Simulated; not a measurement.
Defect migration in amorphous Si27O24N20 (a melt-quenched model of 71 atoms): interstitial Na, charge state +1. Calculation: PBE, PAW (plane waves to 420 eV).

Settings: 71 host sites, the glass model's own volume, the Γ point alone, smearing 0.01 eV, spin-restricted, no image-charge correction. No zero-point or tunnelling terms. This is one neighbourhood of one small, fast-quenched model, and the added charge may sit on a native defect of the glass. The charge state is imposed; whether it is stable for some Fermi level was not computed. Sites that were not tried may lie lower.

Barriers: single points on a 2×2×2 k-point mesh shifted by half a step at the bands' geometries.

A. one Na atom jumps by itself; the atom moves 2.66 Å along (-0.17, 0.11, 0.18) of the unit cell; the moving atom starts with neighbours O at 2.32, O at 2.57, O at 2.66, O at 2.93, O at 3.01 Å and ends with N at 3.12; 2 O at 2.41, O at 2.46; Si at 2.96, Si at 3.09 Å; saddle order not checked.
B. one Na atom jumps by itself; the atom moves 2.90 Å along (-0.03, 0.28, 0.09) of the unit cell; the moving atom starts with neighbours O at 2.32, O at 2.57, O at 2.66, O at 2.93, O at 3.01 Å and ends with O at 2.49, O at 2.56, O at 2.62, O at 2.94; Si at 3.11 Å; saddle order not checked.

### Question
Put the candidates in order of forward barrier, lowest first, for PBE, PAW.

### Answer
B (0.16 eV), A (0.22 eV)
